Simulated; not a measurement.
# MgO (001) on Au(100): work function and capacitance, part 5 of 5

Wanted: Δφ, ε and EOT of MgO (001) on Au(100).

Plane-wave DFT, PBE-D3(BJ), built-in PAW (the session's first sound run).

So far, work function, upper face (eV): step 2 (the bare metal) 4.99; step 3 (6 atoms, units 1) 3.69; step 7 (8 atoms, units 2) 3.27; step 11 (10 atoms, units 3) 3.29; step 15 (14 atoms, units 5) 3.28.

## (16) Single point, 14 atoms, units 5, field 0.1 V/Å

input.yaml

```yaml
crystal:
  lattice:
    - [2.97691955, 0.0, 0.0]
    - [0.0, 2.97691955, 0.0]
    - [0.0, 0.0, 34.5093443986]
  atoms:
    - { symbol: Au, position: [0.5, 0.5, 0.2607989273] }
    - { symbol: Au, position: [0.0, 0.0, 0.318448476] }
    - { symbol: Au, position: [0.5, 0.5, 0.3756437698] }
    - { symbol: Au, position: [0.0, 0.0, 0.4322035477] }
    - { symbol: Mg, position: [0.5, 0.5, 0.5049234228] }
    - { symbol: O, position: [0.0, 0.0, 0.5065127456] }
    - { symbol: Mg, position: [0.0, 0.0, 0.5671840277] }
    - { symbol: O, position: [0.5, 0.5, 0.5669137244] }
    - { symbol: Mg, position: [0.5, 0.5, 0.627994874] }
    - { symbol: O, position: [0.0, 0.0, 0.6280959003] }
    - { symbol: Mg, position: [0.0, 0.0, 0.6891982355] }
    - { symbol: O, position: [0.5, 0.5, 0.6890128078] }
    - { symbol: Mg, position: [0.5, 0.5, 0.7497546694] }
    - { symbol: O, position: [0.0, 0.0, 0.7512367288] }
kpoints:
  mp_grid: { grid: [12, 12, 1] }
hamiltonian:
  xc: pbe
  dispersion: d3bj
scf:
  occupations: { method: fermi_dirac, width: 0.1 }
  convergence: { dr2_threshold: 1.0e-10 }
efield:
  axis: 3
  dipole_correction: true
  ramp_position: 0.97
  ramp_width: 0.06
  amplitude: 0.1
output:
  write_potential: true
  write_density: true
  volumetric_format: npy
```

Started as:

```
dft run input.yaml --threads 4 --pin off --max-ram 12288MiB --backend cpu --events-out ev --progress --plain --runs-dir out
```

Numbers of over 12 decimals in the logs are rounded to 6 here.

The log of the run:

```text
[...]
Crystal: 14 atoms, lattice volume = 305.824 Å³
Basis set: ecut = 420 eV, 5791 PW (Γ)
Bands: 94, of which v1, the nominal top of the filled ones, is band 78 counted from 1 (77 counted from 0)
Symmetry: 8 space group operations
[...]
k-points: 28 of 144
[...]
k-point 0: bands = [... 74 lower, 3.7037, 3.8272, 3.8272, 3.8518, 3.8518, 5.7581, 7.2865, 7.7721, ... 12 higher]
  k-point 1: bands = [... 74 lower, 3.6539, 3.6831, 3.8251, 3.8761, 4.0823, 5.9847, 7.6466, 7.9490, ... 12 higher]
  k-point 2: bands = [... 74 lower, 3.6111, 3.6618, 3.7997, 3.8843, 4.4642, 6.5344, 8.3705, 8.5146, ... 12 higher]
  k-point 27: bands = [... 74 lower, 3.9642, 4.2710, 7.4475, 7.4475, 9.8258, 9.8258, 10.0942, 10.1114, ... 12 higher]
[key lines of the parts left out:]
SCF converged after 17 iterations
Free energy (F): -65070.921687 eV
Fermi energy:    5.603484 eV
Dipole field:    D = 0.098551 V/Å  (p = 0.166560 e·Å, saw-weighted, corrected)
```

Elapsed: 52 s, on 4 threads of Arm Neoverse V1, shared host; peak memory 1.3 GiB; 3.2 min of CPU time.

The dipole is 0.167 e·Å.

## (17) Atoms held, 14 atoms, units 5, field -0.1 V/Å

Changes to input.yaml since step 16:

```diff
@@ -33,3 +33,3 @@
   ramp_width: 0.06
-  amplitude: 0.1
+  amplitude: -0.1
 output:
```

The log of the run:

```text
[...]
Crystal: 14 atoms, lattice volume = 305.824 Å³
Basis set: ecut = 420 eV, 5791 PW (Γ)
Bands: 94, of which v1, the nominal top of the filled ones, is band 78 counted from 1 (77 counted from 0)
Symmetry: 8 space group operations
[...]
k-points: 28 of 144
[...]
k-point 0: bands = [... 74 lower, 3.6506, 3.8395, 3.9193, 4.0519, 4.0519, 5.9632, 7.2455, 7.5227, ... 12 higher]
  k-point 1: bands = [... 74 lower, 3.6660, 3.6697, 3.8671, 4.0853, 4.2758, 6.1921, 7.4147, 7.8765, ... 12 higher]
  k-point 2: bands = [... 74 lower, 3.5057, 3.6058, 3.8660, 4.0964, 4.6627, 6.7474, 7.8173, 8.7419, ... 12 higher]
  k-point 27: bands = [... 74 lower, 4.1696, 4.4902, 7.6583, 7.6583, 10.0377, 10.0377, 10.3068, 10.3216, ... 12 higher]
[key lines of the parts left out:]
SCF converged after 17 iterations
Free energy (F): -65070.904731 eV
Fermi energy:    5.814503 eV
Dipole field:    D = 0.001781 V/Å  (p = 0.003010 e·Å, saw-weighted, corrected)
```

Elapsed: 52 s, on 4 threads; peak memory 1.3 GiB; 3.2 min of CPU time.

The dipole is 0.00301 e·Å.

## (18) Response with the atoms held, 14 atoms, units 5

This step: plane-wave DFT, PBE-D3(BJ), built-in PAW; a film on a metal in a field, atoms held.

Local field over the applied field, running mean. From the potentials at -0.1 and 0.1 V/Å; running mean over 1.989 and then 2.105 Å. The local field over applied field by z:

```
z (Å)  local field over applied field
    5                           0.989
    6                           0.927
    7                           0.708
    8                           0.347
    9                          0.0794
   10                         0.00876
   11                          0.0114
   12                          0.0111
   13                          0.0102
   14                          0.0106
   15                          0.0477
   16                           0.119
   17                           0.180
   18                           0.232
   19                           0.275
   20                           0.297
   21                           0.306
   22                           0.309
   23                           0.308
   24                           0.298
   25                           0.272
   26                           0.301
   27                           0.512
   28                           0.798
   29                           0.954
   30                           0.993
```

From the metal's top layer to the film's top atom it is 11.0 Å, gap included. Seen from far outside, the potential is that of a bare conductor whose surface lies 1.66 Å under the top atom: the vacuum-equivalent thickness, 1.66 Å.

## (19) Work function against thickness

This step: plane-wave DFT, PBE-D3(BJ), built-in PAW; work function against the film's thickness.

The runs are now put side by side.

The work function, upper face by units of the film:

```
units of the film  work function, upper face (eV)
             0.00                            4.99
             1.00                            3.69
             2.00                            3.27
             3.00                            3.29
             5.00                            3.28
```

Dipole along the normal against units of the film:

```
units of the film  dipole along the normal (e·Å)
             0.00                         5.3e-4
             1.00                         0.0645
             2.00                         0.0850
             3.00                         0.0844
             5.00                         0.0848
```

## (20) Capacitance series, atoms held

This step: plane-wave DFT, PBE-D3(BJ), built-in PAW; capacitance of a film on a metal against thickness, atoms held.

Films in series add their inverse capacitances, so the voltage drop grows with thickness at the rate 1/ε.

This step gave:

```yaml
slope: 0.3145
eps_of_the_interior: 3.179
intercept_of_the_fit: -1.801 Å
```

Vacuum-equivalent thickness against film thickness:

```
film thickness (Å)  vacuum-equivalent thickness (Å)
              2.57                           -0.977
              4.71                           -0.347
              6.80                            0.345
             11.01                             1.66
```

By hand, from the thinnest and the thickest film: slope = (1.665 − (-0.977)) / (11.010 − 2.568) = 0.313, so ε = 1/0.313 = 3.19.

## (21) Varying the input

This step: plane-wave DFT, PBE-D3(BJ), built-in PAW, but for the change named below.

System of this step: 1 unit of MgO (001) on Au(100). The cell holds 6 atoms: 4 Au, 1 Mg and 1 O. Its edges and angles: a = 2.977 Å, b = 2.977 Å, c = 26.089 Å, α = 90.0°, β = 90.0°, γ = 90.0°. Regions: metal, 4 atoms (4 Au); film, 2 atoms (1 Mg and 1 O). Vacuum lies along c.

A run with a changed input: it repeats the earlier run at 0.1 V/Å, 1 unit with magnetization to spin_polarized: true and scf.n_extra_bands to 8.

input.yaml

```yaml
crystal:
  lattice:
    - [2.97691955, 0.0, 0.0]
    - [0.0, 2.97691955, 0.0]
    - [0.0, 0.0, 26.0893443986]
  atoms:
    - { symbol: Au, position: [0.5, 0.5, 0.3449684232], spin: -4.0 }
    - { symbol: Au, position: [0.0, 0.0, 0.4212236216], spin: 2.0 }
    - { symbol: Au, position: [0.5, 0.5, 0.4968990598], spin: 4.0 }
    - { symbol: Au, position: [0.0, 0.0, 0.5720280499], spin: 4.0 }
    - { symbol: Mg, position: [0.5, 0.5, 0.6645686327], spin: -4.0 }
    - { symbol: O, position: [0.0, 0.0, 0.6704657553], spin: -0.5 }
kpoints:
  mp_grid: { grid: [12, 12, 1] }
hamiltonian:
  xc: pbe
  dispersion: d3bj
scf:
  occupations: { method: fermi_dirac, width: 0.1 }
  convergence: { dr2_threshold: 1.0e-10 }
  n_extra_bands: 8
efield:
  axis: 3
  dipole_correction: true
  ramp_position: 0.9754
  ramp_width: 0.0606
  amplitude: 0.1
output:
  write_potential: true
  write_density: true
  volumetric_format: npy
magnetization:
  spin_polarized: true
```

The log of the run:

```text
Warning: the band count 54 (scf.n_extra_bands) hosts the net moment |M| = 1.5000 μB (N_el = 92) but caps the reachable moment at 2·n_bands − N_el = 16.0000 μB, below the 67 bands that the automatic rule leaves for it — a moment growing past the seed, or the majority channel's smearing tail, pins there with fewer empty majority states than that count leaves; raise or omit scf.n_extra_bands unless the cap is intended
[...]
Crystal: 6 atoms, lattice volume = 231.205 Å³
Basis set: ecut = 420 eV, 4363 PW (Γ)
Bands: 54, of which v1, the nominal top of the filled ones, is band 46 counted from 1 (45 counted from 0)
Symmetry: 8 space group operations
k-points: 28 of 144
[...]
Starting moments: Σ|m| = 18.5 μB on 6 of 6 sites
[...]
SCF iter   1: F=—  HF=-55083.434453 eV  |F-HF|=—  |Δ(HF+E_count)|=         —  Δρ=1.75e-1 (↑1.75e-1 ↓1.62e-1)  dr2=2.22e1  dr2_m=5.75e1  M=0.459 μB ∫|m|=1.753 μB  β_m=0.30  ethr=3.10e-3  p=0.055 e·Å  D=4.27e-2 V/Å  ΔV_dip=-1.11 eV  dr2_dipole=1.73e0  V_vac-E_F(+/−)=4.95/3.68 eV  ⟨swp⟩=8.6  Hψ=12735  notcnv=0
[...]
spin=Collinear: LDOS preconditioning applied to the charge; magnetization (m = ρ↑ − ρ↓) channel mixes plain (no charge-response kernel on spin).
SCF iter   2: F=—  HF=-55086.189610 eV  |F-HF|=—  |Δ(HF+E_count)|=    2.76e0  Δρ=1.23e-1 (↑1.23e-1 ↓1.17e-1)  dr2=5.07e0  dr2_m=3.01e1  M=0.269 μB ∫|m|=1.143 μB  β_m=0.30  ethr=3.10e-3  p=0.086 e·Å  D=6.71e-2 V/Å  ΔV_dip=-1.75 eV  dr2_dipole=5.09e-1  V_vac-E_F(+/−)=4.57/3.94 eV  ⟨swp⟩=3.2  Hψ=5697  notcnv=0  defer=55  κ⁻¹=1.0e0(r=1)
[...]
SCF iter   7: F=—  HF=-55091.897863 eV  |F-HF|=—  |Δ(HF+E_count)|=   2.30e-1  Δρ=2.26e-2 (↑2.26e-2 ↓2.26e-2)  dr2=2.87e-4  dr2_m=1.08e0  M=0.042 μB ∫|m|=0.246 μB  β_m=0.34  ethr=1.45e-6  p=0.117 e·Å  D=9.15e-2 V/Å  ΔV_dip=-2.39 eV  dr2_dipole=5.74e-5  V_vac-E_F(+/−)=4.34/4.34 eV  ⟨swp⟩=3.0  Hψ=6950  notcnv=0  defer=76
[...]
spin-set hold released at iteration 7 (site moments contracting): the magnetisation degrees of freedom join the quasi-Newton model from the next iteration; the mixer history was flushed
SCF iter   8: F=—  HF=-55092.024779 eV  |F-HF|=—  |Δ(HF+E_count)|=   1.27e-1  Δρ=1.53e-2 (↑1.53e-2 ↓1.53e-2)  dr2=1.66e-4  dr2_m=4.98e-1  M=0.028 μB ∫|m|=0.181 μB  β_m=0.64  ethr=3.11e-7  p=0.117 e·Å  D=9.16e-2 V/Å  ΔV_dip=-2.39 eV  dr2_dipole=3.58e-5  V_vac-E_F(+/−)=4.34/4.34 eV  ⟨swp⟩=3.0  Hψ=7027  notcnv=0  defer=76
density mixer auto → msr1: a metal under ldos (density of states about μ 0.42 of a free-electron gas's, 54 screened modes)
SCF iter   9: F=—  HF=-55092.144422 eV  |F-HF|=—  |Δ(HF+E_count)|=   1.20e-1  Δρ=4.91e-4 (↑4.91e-4 ↓4.84e-4)  dr2=3.88e-5  dr2_m=4.96e-4  M=-0.002 μB ∫|m|=0.020 μB  β_m=0.82  ethr=1.81e-7  p=0.118 e·Å  D=9.22e-2 V/Å  ΔV_dip=-2.40 eV  dr2_dipole=7.15e-7  V_vac-E_F(+/−)=4.33/4.35 eV  ⟨swp⟩=4.1  Hψ=8676  notcnv=0  defer=76
[...]
SCF iter  17: F=-55092.145761 eV  HF=-55092.145761 eV  |F-HF|=6.55e-11  |Δ(HF+E_count)|=  1.46e-11  Δρ=4.34e-8 (↑3.96e-8 ↓4.34e-8)  dr2=8.96e-12  dr2_m=2.22e-12  M=-0.000 μB ∫|m|=0.000 μB  ethr=1.00e-12  p=0.118 e·Å  D=9.23e-2 V/Å  ΔV_dip=-2.41 eV  dr2_dipole=2.44e-13  V_vac-E_F(+/−)=4.33/4.35 eV  ⟨swp⟩=3.0  Hψ=6629  notcnv=0
SCF 1 converged in 17 iterations: F = -55092.145761 eV  dr2 = 8.96e-12
[...]
WARN: the starting moments were not kept: the SCF closed with an absolute magnetisation of 2.5e-6 μB, where they sum to 18.5 μB in size (6 sites). That is at most 0.1 of that sum. Measured as dr2_m measures the in/out step, that magnetisation stands 3.8e-13 eV from none, at or under the dr2_threshold of 1.0e-10 eV: it is no larger than a step whose dr2_m would equal this threshold. The system may hold no moment; this [...]
[...]
SCF converged after 17 iterations
Magnetization: -0.0000 μB (46.0000 up, 46.0000 down)
Absolute magnetization: 0.0000 μB (∫|ρ↑−ρ↓|, with the PAW one-centre terms)
[...]
Per-site moments (μB) at R_I (Å): [(-1.0577181042496956e-8, 1.194750), (-5.54238340288563e-9, 1.190473), (-1.3980182288138033e-7, 1.186458), (1.0123568902489479e-7, 1.059372), (1.2398621316474036e-8, 0.870629), (-2.3774316221232098e-7, 0.870629)]
Free energy (F): -55092.145761 eV
[...]
Internal energy: -55092.096924 eV  (E = F + TS)
E sigma→0 (E₀):  -55092.121343 eV
Entropy (-TS):   -0.048837 eV (-8.139 meV/atom)
Fermi energy:    4.161239 eV
Dipole field:    D = 0.092254 V/Å  (p = 0.117875 e·Å, saw-weighted, corrected)
Work function:   not extracted (applied field tilts the vacuum); planar V_es + V_field profile in the machine report
[...]
--- Band table (eV; the first three rows and the last of 56) ---
  k-point 0 ↑: bands = [... 42 lower, 1.9756, 2.1447, 2.2577, 2.4018, 2.4018, 4.0980, 5.5930, 7.3420, ... 4 higher]
  k-point 1 ↑: bands = [... 42 lower, 1.9617, 2.0459, 2.2079, 2.4311, 2.6171, 4.3510, 5.9487, 7.4587, ... 4 higher]
  k-point 2 ↑: bands = [... 42 lower, 1.7989, 1.9901, 2.2314, 2.4377, 3.0220, 4.9522, 6.7552, 7.8191, ... 4 higher]
  k-point 27 ↓: bands = [... 42 lower, 2.8284, 2.8582, 5.9850, 5.9850, 8.3455, 8.3455, 8.6358, 8.6669, ... 4 higher]
```

Run time: 35 s. Hardware: 4 threads; peak memory 1 GiB.

Numbers from this step:

- energy at zero smearing: -55092.1213 eV
- dipole along the normal: 0.1179 e·Å

```
                     quantity  this run  earlier run  difference
dipole along the normal (e·Å)    0.1179       0.1179      2.6e-6
```

The dipole moves by under 0.5 % or 5e-5 e·Å. The run took 17 SCF cycles against 15.

## (22) Varying the input: crystal.symmetry = {"detect": false}

This step: plane-wave DFT, PBE-D3(BJ), built-in PAW.

Another changed input: it repeats the earlier run at 0.1 V/Å, 1 unit with crystal.symmetry to detect: false.

input.yaml, the sections that differ from step 21:

```yaml
crystal:
  lattice:
    - [2.97691955, 0.0, 0.0]
    - [0.0, 2.97691955, 0.0]
    - [0.0, 0.0, 26.0893443986]
  atoms:
    - { symbol: Au, position: [0.5, 0.5, 0.3449684232] }
    - { symbol: Au, position: [0.0, 0.0, 0.4212236216] }
    - { symbol: Au, position: [0.5, 0.5, 0.4968990598] }
    - { symbol: Au, position: [0.0, 0.0, 0.5720280499] }
    - { symbol: Mg, position: [0.5, 0.5, 0.6645686327] }
    - { symbol: O, position: [0.0, 0.0, 0.6704657553] }
  symmetry: { detect: false }
scf:
  occupations: { method: fermi_dirac, width: 0.1 }
  convergence: { dr2_threshold: 1.0e-10 }
# kpoints, hamiltonian, efield, output: as in step 21
# magnetization: removed
```

The log of the run:

```text
[...]
Crystal: 6 atoms, lattice volume = 231.205 Å³
Basis set: ecut = 420 eV, 4363 PW (Γ)
Bands: 56, of which v1, the nominal top of the filled ones, is band 46 counted from 1 (45 counted from 0)
Symmetry: 1 space group operations
k-points: 74 of 144 (time reversal used)
[...]
SCF iter   1: F=—  HF=-55096.237295 eV  |F-HF|=—  |Δ(HF+E_count)|=         —  Δρ=7.05e-2  dr2=2.03e1  ethr=3.10e-3  p=0.055 e·Å  D=4.27e-2 V/Å  ΔV_dip=-1.11 eV  dr2_dipole=1.63e0  V_vac-E_F(+/−)=5.17/3.90 eV  ⟨swp⟩=8.5  Hψ=17992  notcnv=0  defer=49
[...]
SCF iter  15: F=-55092.145761 eV  HF=-55092.145761 eV  |F-HF|=2.91e-11  |Δ(HF+E_count)|=  4.58e-10  Δρ=1.70e-7  dr2=7.87e-11  ethr=1.00e-12  p=0.118 e·Å  D=9.23e-2 V/Å  ΔV_dip=-2.41 eV  dr2_dipole=3.39e-12  V_vac-E_F(+/−)=4.33/4.35 eV  ⟨swp⟩=14.3  Hψ=19930  notcnv=0
SCF 1 converged in 15 iterations: F = -55092.145761 eV  dr2 = 7.87e-11
[...]
SCF converged after 15 iterations
Free energy (F): -55092.145761 eV
[...]
Internal energy: -55092.096924 eV  (E = F + TS)
E sigma→0 (E₀):  -55092.121343 eV
Entropy (-TS):   -0.048837 eV (-8.139 meV/atom)
Fermi energy:    4.161237 eV
Dipole field:    D = 0.092252 V/Å  (p = 0.117872 e·Å, saw-weighted, corrected)
Work function:   not extracted (applied field tilts the vacuum); planar V_es + V_field profile in the machine report
[...]
--- Band table (eV; the first three rows and the last of 74) ---
  k-point 0: bands = [... 42 lower, 1.9756, 2.1447, 2.2577, 2.4018, 2.4018, 4.0980, 5.5930, 7.3420, ... 6 higher]
  k-point 1: bands = [... 42 lower, 1.9617, 2.0459, 2.2079, 2.4311, 2.6171, 4.3510, 5.9487, 7.4587, ... 6 higher]
  k-point 2: bands = [... 42 lower, 1.7989, 1.9901, 2.2314, 2.4377, 3.0220, 4.9522, 6.7552, 7.8191, ... 6 higher]
  k-point 73: bands = [... 42 lower, 2.8284, 2.8582, 5.9850, 5.9850, 8.3455, 8.3455, 8.6358, 8.6669, ... 6 higher]
```

Wall time 42 s (4 threads); peak memory 1.2 GiB.

```
                     quantity  this run  earlier run  difference
dipole along the normal (e·Å)    0.1179       0.1179     -1.9e-8
```

The dipole moves by under 0.5 % or 5e-5 e·Å.

## (23) Outcome

- work function of the strained metal: 4.99 eV
- work function with 1 unit: 3.69 eV
- work function with 2 units: 3.27 eV
- work function with 3 units: 3.29 eV
- work function with 5 units: 3.28 eV
- electronic ε of the film: 3.18
- vacuum-equivalent thickness, 5 units, atoms held: 1.66 Å

The thickest film changes the work function by -1.72 eV, to 3.28 eV, and the film's electronic ε comes to 3.18. The change is set by the first layers and then levels off. A fall is what compression of the metal's electron tail, or electrons passing from film to metal, would give. Each further ångström of film adds 0.31 Å of vacuum-equivalent thickness with the atoms held. The intercept, -1.8 Å, holds the interface and the free surface together; it counts up to the top atom, and the screening charge reaches about an ångström beyond that. Film thickness counts from the metal's top layer to the film's top atom, and the fit includes the thinnest film, which has no interior. The metal is strained by 3.2 % against its tabulated lattice to fit the film, and one registry was run.

[Logs are printed without paths, hosts, clocks, repeated set-up lines and the standing remarks that a program may print on its own settings, such as how far it seeks lower states.]

[Hosts, paths, dates, database ids (printed as entryN), source tags and the programs' standing remarks are cut or masked in the printed files.]

[Maps of the electrostatic potential energy from the program leave out the sawtooth potential of an applied field or a dipole correction, so their vacuum need not be flat; planar profiles and work functions include it.]
